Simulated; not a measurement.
# LiMnPCO7: paramagnetic NMR shifts

How far does Mn shift the 7Li, 31P and 13C resonances of LiMnPCO7 at 320 K?

Program: an electronic-structure code. Level of theory: DFT, PBEsol+U, plane-wave PAW, default files (PAW set soft_2), collinear spin, scalar-relativistic. Results are calculated unless marked as measured.

**1. Set-up**

The cell holds 22 atoms: 2 Mn, 2 P, 14 O, 2 C and 2 Li. Cell: a = 5.185 Å, b = 6.230 Å, c = 8.606 Å, α = 90.9°, β = 93.7°, γ = 90.9°.

The cell is a computed entry of the Materials Project; it need not be the form that is stable at ambient conditions. The atoms were relaxed beforehand at this level of theory at fixed cell, with all moments parallel.

**2. Saturated spin state**

The hyperfine field is read from the state with all Mn moments parallel, which stands for the saturated paramagnet. A Hubbard U holds the open shell closer to the ion than the plain functional does, which changes how much spin reaches the ligands.

File input.yaml:

```yaml
crystal:
  lattice:
    - [5.185178, 0.0, 0.0]
    - [-0.100726, 6.228844, 0.0]
    - [-0.558575, -0.140895, 8.586495]
  atoms:
    - { symbol: Mn, position: [0.7885977873, 0.2512924595, 0.6568914296], spin: 3.0 }
    - { symbol: Mn, position: [0.2114022127, 0.7487075405, 0.3431085704], spin: 3.0 }
    - { symbol: P, position: [0.7272881237, 0.7486212079, 0.5673853374] }
    - { symbol: P, position: [0.2727118763, 0.2513787921, 0.4326146626] }
    - { symbol: O, position: [0.3038821384, 0.8224822818, 0.9370006239] }
    - { symbol: O, position: [0.9518704875, 0.2449670627, 0.8659830352] }
    - { symbol: O, position: [0.5409498167, 0.2181563869, 0.8138537117] }
    - { symbol: O, position: [0.836408979, 0.9433769442, 0.6676902586] }
    - { symbol: O, position: [0.7713627765, 0.551962198, 0.6708818644] }
    - { symbol: O, position: [0.4334401721, 0.7770652559, 0.5272913195] }
    - { symbol: O, position: [0.1335865064, 0.2657268896, 0.5855498577] }
    - { symbol: O, position: [0.8664134936, 0.7342731104, 0.4144501423] }
    - { symbol: O, position: [0.5665598279, 0.2229347441, 0.4727086805] }
    - { symbol: O, position: [0.2286372235, 0.448037802, 0.3291181356] }
    - { symbol: O, position: [0.163591021, 0.0566230558, 0.3323097414] }
    - { symbol: O, position: [0.4590501833, 0.7818436131, 0.1861462883] }
    - { symbol: O, position: [0.0481295125, 0.7550329373, 0.1340169648] }
    - { symbol: O, position: [0.6961178616, 0.1775177182, 0.0629993761] }
    - { symbol: C, position: [0.7274942086, 0.2107018199, 0.9260828508] }
    - { symbol: C, position: [0.2725057914, 0.7892981801, 0.0739171492] }
    - { symbol: Li, position: [0.2152379239, 0.0333627749, 0.7877679597] }
    - { symbol: Li, position: [0.7847620761, 0.9666372251, 0.2122320403] }
magnetization:
  spin_polarized: true
kpoints:
  mp_grid: { grid: [5, 4, 3] }
scf:
  lower_state_search: "off"
  occupations: { method: fermi_dirac, width: 0.02 }
hamiltonian:
  xc: pbesol
  hubbard: [{ species: Mn, l: d, u_eff: 3.9 }]
output:
  efg:
    contact_densities: true
    quadrupole_moments_barn: { Mn: 0.33, O: -0.02558, Li: -0.0401 }
  forces: false
  write_density: true
  write_potential: true
  elf: true
  volumetric_format: npy
```

Started as:

```
$ dft run input.yaml --threads 4 --pin off --max-ram 16384MiB --backend cpu --events-out ev --progress --plain --runs-dir out
```

Numbers of over 12 decimals in the logs are rounded to 6 here.

The program printed:

```text
[a pick of lines, long numbers rounded; other set-up, energy and force rows are left out]
Functional definition: PBEsol
Crystal: 22 atoms, lattice volume = 277.324 Å³
Basis set: ecut = 420 eV, 5447 PW (Γ)
Symmetry: 2 space group operations
Magnetic group: BNS 2.4 (UNI 4), of the structure as read, at distance tolerance 6.5e-5 Å
k-points: 31 of 60
Functional: x = pbesol(κ = 0.804, μ = 0.123457), c = pbesol(β = 0.046)
SCF iter   1: F=—  HF=-18017.347184 eV  |F-HF|=—  |Δ(HF+E_count)|=         —  Δρ=2.74e-1 (↑1.57e-1 ↓2.74e-1)  dr2=8.29e2  dr2_m=1.17e1  M=1.970 μB ∫|m|=2.330 μB  β_m=0.30  ethr=3.10e-3  ⟨swp⟩=6.7  Hψ=26419  notcnv=0  defer=292
preconditioner: auto → none  [metal: Δε(μ)=0.002 eV  Ē_g=15.456 eV  σ=0.020 eV  W_gap=0.03  n_scr=58 (ndim 8)  ℏωp=24.2 eV  f_vac=0.153  D(μ)=9.92/eV (n_scr^D=78)  sad-step TF]
SCF iter   2: F=—  HF=-17986.747610 eV  |F-HF|=—  |Δ(HF+E_count)|=    3.06e1  Δρ=1.05e-1 (↑1.05e-1 ↓1.03e-1)  dr2=8.37e1  dr2_m=8.36e-1  M=6.000 μB ∫|m|=6.564 μB  β_m=0.30  ethr=3.10e-3  ⟨swp⟩=5.8  Hψ=17140  notcnv=0  defer=1115
preconditioner: auto → Resta (q_TF=auto, 2.429 Å⁻¹)  ε∞=3.2  [insulator: Δε(μ)=1.516 eV  Ē_g=16.236 eV  σ=0.020 eV  W_gap=1.00  n_scr=58 (ndim 8)  ℏωp=24.2 eV  f_vac=0.133  D(μ)=0.00/eV (n_scr^D=0)  ε∞_Penn≈3.2]
SCF iter   3: F=—  HF=-17972.687674 eV  |F-HF|=—  |Δ(HF+E_count)|=    1.41e1  Δρ=6.15e-2 (↑4.91e-2 ↓6.15e-2)  dr2=2.36e1  dr2_m=5.95e-1  M=6.000 μB ∫|m|=6.891 μB  β_m=0.30  ethr=3.10e-3  ⟨swp⟩=4.0  Hψ=12024  notcnv=0  defer=1240
SCF iter   4: F=—  HF=-17969.305742 eV  |F-HF|=—  |Δ(HF+E_count)|=    3.38e0  Δρ=2.73e-2 (↑2.73e-2 ↓2.25e-2)  dr2=4.33e0  dr2_m=6.85e-1  M=6.000 μB ∫|m|=7.294 μB  β_m=0.32  ethr=3.10e-3  ⟨swp⟩=3.7  Hψ=12446  notcnv=0  defer=1116
SCF iter   5: F=—  HF=-17969.137130 eV  |F-HF|=—  |Δ(HF+E_count)|=   1.69e-1  Δρ=2.34e-2 (↑1.40e-2 ↓2.34e-2)  dr2=1.78e0  dr2_m=3.65e-1  M=6.000 μB ∫|m|=7.332 μB  β_m=0.51  ethr=3.10e-3  ⟨swp⟩=2.4  Hψ=7067  notcnv=0  defer=1092
SCF iter   6: F=—  HF=-17969.455568 eV  |F-HF|=—  |Δ(HF+E_count)|=   3.18e-1  Δρ=8.24e-3 (↑8.24e-3 ↓5.84e-3)  dr2=3.03e-1  dr2_m=6.86e-2  M=6.000 μB ∫|m|=7.570 μB  β_m=0.53  ethr=1.29e-3  ⟨swp⟩=3.0  Hψ=9927  notcnv=0  defer=1092
SCF iter   7: F=—  HF=-17969.464168 eV  |F-HF|=—  |Δ(HF+E_count)|=   8.60e-3  Δρ=2.02e-3 (↑2.02e-3 ↓1.92e-3)  dr2=3.47e-2  dr2_m=2.84e-3  M=6.000 μB ∫|m|=7.646 μB  β_m=0.63  ethr=2.20e-4  ⟨swp⟩=2.6  Hψ=9841  notcnv=0  defer=1116
SCF iter   8: F=—  HF=-17969.478301 eV  |F-HF|=—  |Δ(HF+E_count)|=   1.41e-2  Δρ=1.49e-3 (↑1.49e-3 ↓9.62e-4)  dr2=1.46e-2  dr2_m=8.91e-4  M=6.000 μB ∫|m|=7.684 μB  β_m=0.62  ethr=2.52e-5  ⟨swp⟩=3.0  Hψ=9668  notcnv=0  defer=1116
SCF iter   9: F=—  HF=-17969.482195 eV  |F-HF|=—  |Δ(HF+E_count)|=   3.89e-3  Δρ=8.95e-4 (↑8.95e-4 ↓4.28e-4)  dr2=4.81e-3  dr2_m=3.71e-4  M=6.000 μB ∫|m|=7.704 μB  β_m=0.77  ethr=1.06e-5  ⟨swp⟩=2.0  Hψ=8808  notcnv=0  defer=1116
SCF iter  10: F=—  HF=-17969.486006 eV  |F-HF|=—  |Δ(HF+E_count)|=   3.81e-3  Δρ=4.41e-4 (↑4.41e-4 ↓3.23e-4)  dr2=1.57e-3  dr2_m=3.34e-5  M=6.000 μB ∫|m|=7.739 μB  β_m=0.78  ethr=3.49e-6  ⟨swp⟩=2.0  Hψ=7763  notcnv=0  defer=1116
SCF iter  11: F=—  HF=-17969.486025 eV  |F-HF|=—  |Δ(HF+E_count)|=   1.81e-5  Δρ=1.49e-4 (↑1.49e-4 ↓1.47e-4)  dr2=2.10e-4  dr2_m=5.63e-6  M=6.000 μB ∫|m|=7.740 μB  β_m=0.70  ethr=1.14e-6  ⟨swp⟩=2.0  Hψ=7450  notcnv=0  defer=1116
SCF iter  12: F=—  HF=-17969.486027 eV  |F-HF|=—  |Δ(HF+E_count)|=   2.46e-6  Δρ=6.38e-5 (↑5.39e-5 ↓6.38e-5)  dr2=2.97e-5  dr2_m=1.09e-6  M=6.000 μB ∫|m|=7.741 μB  β_m=0.82  ethr=1.52e-7  ⟨swp⟩=2.9  Hψ=7962  notcnv=0  defer=1116
SCF iter  13: F=—  HF=-17969.485981 eV  |F-HF|=—  |Δ(HF+E_count)|=   4.62e-5  Δρ=4.94e-5 (↑4.94e-5 ↓3.27e-5)  dr2=1.24e-5  dr2_m=1.21e-6  M=6.000 μB ∫|m|=7.742 μB  β_m=0.74  ethr=2.16e-8  ⟨swp⟩=2.7  Hψ=8285  notcnv=0  defer=1116
SCF iter  14: F=—  HF=-17969.485983 eV  |F-HF|=—  |Δ(HF+E_count)|=   1.99e-6  Δρ=1.59e-5 (↑1.59e-5 ↓1.47e-5)  dr2=1.46e-6  dr2_m=2.51e-7  M=6.000 μB ∫|m|=7.743 μB  β_m=0.74  ethr=8.95e-9  ⟨swp⟩=2.2  Hψ=8405  notcnv=0  defer=1116
SCF iter  15: F=—  HF=-17969.485984 eV  |F-HF|=—  |Δ(HF+E_count)|=   9.77e-7  Δρ=6.28e-6 (↑5.07e-6 ↓6.28e-6)  dr2=1.68e-7  dr2_m=4.92e-8  M=6.000 μB ∫|m|=7.744 μB  β_m=0.84  ethr=1.06e-9  ⟨swp⟩=2.1  Hψ=8158  notcnv=0  defer=1116
SCF iter  16: F=—  HF=-17969.485984 eV  |F-HF|=—  |Δ(HF+E_count)|=   2.48e-7  Δρ=6.92e-6 (↑6.92e-6 ↓4.47e-6)  dr2=2.48e-7  dr2_m=2.01e-8  M=6.000 μB ∫|m|=7.744 μB  β_m=0.69  ethr=7.25e-11  ⟨swp⟩=18.5  Hψ=33057  notcnv=0
SCF iter  17: F=-17969.485984 eV  HF=-17969.485984 eV  |F-HF|=1.28e-8  |Δ(HF+E_count)|=   1.92e-8  Δρ=2.79e-6 (↑2.79e-6 ↓9.40e-7)  dr2=2.83e-8  dr2_m=4.26e-9  M=6.000 μB ∫|m|=7.744 μB  ethr=7.25e-11  ⟨swp⟩=1.7  Hψ=15490  notcnv=0
SCF 1 converged in 17 iterations: F = -17969.485984 eV  dr2 = 2.83e-8
SCF converged after 17 iterations
Magnetization: 6.0000 μB (72.0000 up, 66.0000 down)
Absolute magnetization: 7.7720 μB (∫|ρ↑−ρ↓|, with the PAW one-centre terms)
[...]
atom   4  P  V_zz =    -0.926172   η = 0.8030   by run symmetry: allowed
            electrostatic potential = -1486.387132 V   contact ρ = 15949.545302 e/Å³   contact ρ_s (e/Å³): all electrons +0.426864, valence +0.418328
  atom   5  O  V_zz =    -9.796550   η = 0.7800   by run symmetry: allowed   C_q = +6.0594 MHz
            electrostatic potential = -617.792206 V   contact ρ = 2143.318631 e/Å³   contact ρ_s (e/Å³): all electrons -0.013832, valence -0.101445
  atom   6  O  V_zz =    +8.804471   η = 0.9872   by run symmetry: allowed   C_q = -5.4458 MHz
            electrostatic potential = -616.920781 V   contact ρ = 2144.823995 e/Å³   contact ρ_s (e/Å³): all electrons +0.160124, valence -0.033329
  atom   7  O  V_zz =    -9.209197   η = 0.9612   by run symmetry: allowed   C_q = +5.6961 MHz
            electrostatic potential = -616.821640 V   contact ρ = 2144.520327 e/Å³   contact ρ_s (e/Å³): all electrons +0.139349, valence -0.038112
  atom   8  O  V_zz =   +10.805105   η = 0.5768   by run symmetry: allowed   C_q = -6.6832 MHz
            electrostatic potential = -617.361357 V   contact ρ = 2142.667976 e/Å³   contact ρ_s (e/Å³): all electrons -0.043191, valence -0.125386
  atom   9  O  V_zz =   +11.547526   η = 0.3717   by run symmetry: allowed   C_q = -7.1424 MHz
            electrostatic potential = -617.528031 V   contact ρ = 2142.583604 e/Å³   contact ρ_s (e/Å³): all electrons -0.049124, valence -0.077899
  atom  10  O  V_zz =   +10.549758   η = 0.5661   by run symmetry: allowed   C_q = -6.5253 MHz
            electrostatic potential = -617.338499 V   contact ρ = 2142.627247 e/Å³   contact ρ_s (e/Å³): all electrons +0.089050, valence +0.093318
  atom  11  O  V_zz =   +10.350144   η = 0.5101   by run symmetry: allowed   C_q = -6.4018 MHz
            electrostatic potential = -617.465820 V   contact ρ = 2142.595920 e/Å³   contact ρ_s (e/Å³): all electrons +0.267198, valence +0.242887
  atom  12  O  V_zz =   +10.350144   η = 0.5101   by run symmetry: allowed   C_q = -6.4018 MHz
            electrostatic potential = -617.465820 V   contact ρ = 2142.595920 e/Å³   contact ρ_s (e/Å³): all electrons +0.267198, valence +0.242887
  atom  13  O  V_zz =   +10.549758   η = 0.5661   by run symmetry: allowed   C_q = -6.5253 MHz
            electrostatic potential = -617.338499 V   contact ρ = 2142.627247 e/Å³   contact ρ_s (e/Å³): all electrons +0.089050, valence +0.093318
  atom  14  O  V_zz =   +11.547526   η = 0.3717   by run symmetry: allowed   C_q = -7.1424 MHz
            electrostatic potential = -617.528031 V   contact ρ = 2142.583604 e/Å³   contact ρ_s (e/Å³): all electrons -0.049124, valence -0.077899
  atom  15  O  V_zz =   +10.805105   η = 0.5768   by run symmetry: allowed   C_q = -6.6832 MHz
            electrostatic potential = -617.361357 V   contact ρ = 2142.667976 e/Å³   contact ρ_s (e/Å³): all electrons -0.043191, valence -0.125386
  atom  16  O  V_zz =    -9.209197   η = 0.9612   by run symmetry: allowed   C_q = +5.6961 MHz
            electrostatic potential = -616.821640 V   contact ρ = 2144.520327 e/Å³   contact ρ_s (e/Å³): all electrons +0.139349, valence -0.038112
  atom  17  O  V_zz =    +8.804471   η = 0.9872   by run symmetry: allowed   C_q = -5.4458 MHz
            electrostatic potential = -616.920781 V   contact ρ = 2144.823995 e/Å³   contact ρ_s (e/Å³): all electrons +0.160124, valence -0.033329
  atom  18  O  V_zz =    -9.796550   η = 0.7800   by run symmetry: allowed   C_q = +6.0594 MHz
            electrostatic potential = -617.792206 V   contact ρ = 2143.318631 e/Å³   contact ρ_s (e/Å³): all electrons -0.013832, valence -0.101445
  atom  19  C  V_zz =    +2.068967   η = 0.7038   by run symmetry: allowed
            electrostatic potential = -406.760791 V   contact ρ = 860.101051 e/Å³   contact ρ_s (e/Å³): all electrons +0.147798, valence +0.160308
  atom  20  C  V_zz =    +2.068967   η = 0.7038   by run symmetry: allowed
            electrostatic potential = -406.760791 V   contact ρ = 860.101051 e/Å³   contact ρ_s (e/Å³): all electrons +0.147798, valence +0.160308
  atom  21  Li V_zz =    +0.130439   η = 0.5232   by run symmetry: allowed   C_q = -0.1265 MHz
            electrostatic potential = -165.954773 V   contact ρ = 92.900246 e/Å³   contact ρ_s (e/Å³): all electrons +0.003431, valence +0.003333
  atom  22  Li V_zz =    +0.130439   η = 0.5232   by run symmetry: allowed   C_q = -0.1265 MHz
            electrostatic potential = -165.954773 V   contact ρ = 92.900246 e/Å³   contact ρ_s (e/Å³): all electrons +0.003431, valence +0.003333
--- Band table (eV; the first three rows and the last of 62) ---
  k-point 0 ↑: bands = ["-79.2917", "-79.2917", "-48.1386", "-48.1386", "-48.0993", "-48.0993", "-48.0299", "-48.0299", "-39.9571", "-39.9571", "-19.5464", "-19.4799", "-18.2531", "-17.9300", "-16.6630", "-16.6376", "-15.9476", "-15.9311", "-15.8290", "-15.6471", "-15.5652", "-15.5351", "-15.4875", "-15.4317", "-6.6223", "-6.1074", "-5.4449", "-5.3085", "-4.4690", "-4.4555", "-4.3359", "-4.2248", "-4.1199", "-4.0299" [...]
  k-point 1 ↑: bands = ["-79.2917", "-79.2917", "-48.1386", "-48.1386", "-48.0993", "-48.0993", "-48.0299", "-48.0299", "-39.9571", "-39.9571", "-19.5412", "-19.4852", "-18.2541", "-17.9295", "-16.6684", "-16.6301", "-15.9488", "-15.9291", "-15.8312", "-15.6471", "-15.5654", "-15.5353", "-15.4872", "-15.4319", "-6.6224", "-6.1048", "-5.4764", "-5.2680", "-4.4798", "-4.4109", "-4.3294", "-4.2517", "-4.1436", "-4.0755" [...]
  k-point 2 ↑: bands = ["-79.2917", "-79.2917", "-48.1386", "-48.1386", "-48.0993", "-48.0993", "-48.0299", "-48.0299", "-39.9571", "-39.9571", "-19.5414", "-19.4824", "-18.1953", "-17.9588", "-16.6651", "-16.6434", "-15.9459", "-15.9330", "-15.8256", "-15.6396", "-15.5919", "-15.5466", "-15.4892", "-15.4780", "-6.4317", "-6.0536", "-5.3929", "-5.2821", "-4.4313", "-4.3521", "-4.3130", "-4.1684", "-4.0791", "-4.0166" [...]
  k-point 30 ↓: bands = ["-75.6814", "-75.6814", "-44.6972", "-44.6972", "-44.5458", "-44.5458", "-44.4459", "-44.4459", "-39.9562", "-39.9561", "-19.5772", "-19.5479", "-18.0854", "-17.9966", "-16.7393", "-16.7050", "-16.1008", "-16.0902", "-15.8059", "-15.7135", "-15.6443", "-15.5714", "-15.4634", "-15.4266", "-6.0954", "-5.7276", "-5.2998", "-5.1238", "-4.2869", "-4.1950", "-3.8513", "-3.7327", "-3.6797", "-3.5375 [...]
Occupation matrices written to <dir>
[key lines of the parts left out:]
Free energy (F): -17969.485984 eV
Fermi energy:    2.734026 eV
```

Run time: 17 s. Hardware: 4 threads of AMD EPYC 9R45, shared host; peak memory 2 GiB; 62 s of CPU time.

The cell holds 6.00 μB on 2 Mn, so S = 1.50. The contact field is B = (2μ₀/3) μB ρ_s, 7.769 T for 1 e/Å³, and A_iso = γB/(2πS) sums over all ions. The valence part leaves out the polarisation of the shells that the files keep in the core (H has none; for Li and Na most or all inner electrons count as valence):

| site | atom | atoms in cell | links to Mn | field (T) | valence part (T) | A_iso (MHz) |
| --- | --- | --- | --- | --- | --- | --- |
| Li | 21 | 2 | 2 Mn through links of 82 to 89° (3) and 125° (1) | 0.0267 | 0.0259 | 0.294 |
| P | 3 | 2 | 4 Mn through links of 134 to 141° (4) | 3.32 | 3.25 | 38.1 |
| C | 19 | 2 | 1 Mn through links of 92° (2) | 1.15 | 1.25 | 8.20 |
| O(1) | 5 | 2 | no Mn within 3.2 Å | -0.107 | -0.788 | 0.414 |
| O(2) | 6 | 2 | bonded to 1 Mn at 1.94 Å | 1.24 | -0.259 | -4.79 |
| O(3) | 7 | 2 | bonded to 1 Mn at 1.93 Å | 1.08 | -0.296 | -4.17 |
| O(4) | 8 | 2 | bonded to 1 Mn at 1.94 Å | -0.336 | -0.974 | 1.29 |
| O(5) | 9 | 2 | bonded to 1 Mn at 1.88 Å | -0.382 | -0.605 | 1.47 |
| O(6) | 10 | 2 | bonded to 1 Mn at 1.90 Å | 0.692 | 0.725 | -2.66 |
| O(7) | 11 | 2 | bonded to 1 Mn at 1.93 Å | 2.08 | 1.89 | -7.99 |

Spin density in the ac plane at fractional y = 0.223, with atoms of Mn and P and O and C within 0.2 Å of it.

Ten even steps from '0' (-0.3 e/Å³) to '9' (4.5 e/Å³), each cell a mean:
```
00000000000000
00000000000000
00000000000000
00000000000000
00000000000000
00000000001100
00000000003420
00000000016941
00000000014620
00000000001110
00000000000000
00000000000000
00000000000000
00000000000000
00000000000000
00000000000000
00000000000000
00000000000000
00000000000000
00000000000000
00000000000000
00000000000000
00000000000000
```
Columns run along a (5.2 Å), rows up along c (8.6 Å). Atoms in or near the plane, at fractional coordinates: Mn at (0.79, 0.66), P at (0.27, 0.43), O at (0.95, 0.87), O at (0.54, 0.81), O at (0.57, 0.47), C at (0.73, 0.93).

(Part 1 of 2 ends here.)

[Logs are printed without paths, hosts, clocks, repeated set-up lines and the standing remarks that a program may print on its own settings, such as how far it seeks lower states.]

[Hosts, paths, dates, database ids (printed as entryN), source tags and the programs' standing remarks are cut or masked in the printed files.]
